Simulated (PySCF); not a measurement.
Positional isomers: butadiene amino+boryl. Gas-phase values, no solvent. One relaxed conformer stands for each flexible species; it need not be the lowest. Strings in code marks are SMILES.

Level of theory: PBE-D3(BJ)/def2-TZVP // PBE0-D4/def2-TZVP (PySCF 2.14.0). Delta-SCF ions had no search for a lower state. 

```
species           vertical ionisation energy (Delta-SCF) (eV)  HOMO–LUMO gap (eV)
----------------  -------------------------------------------  ------------------
`BC(=C)C(=C)N`                                           8.08                2.22
`N/C=C\C(=C)B`                                           7.58                2.05
`B/C(C=C)=C/N`                                           7.89                3.29
`B/C(C=C)=C\N`                                           7.61                2.55
`C(/C=C(\N)B)=C`                                         7.77                2.08
`B/C(N)=C\C=C`                                           7.61                1.93
`C(/N)=C/C=C/B`                                          7.86                2.63
`C(=C/C=C\B)/N`                                          7.80                2.49
```
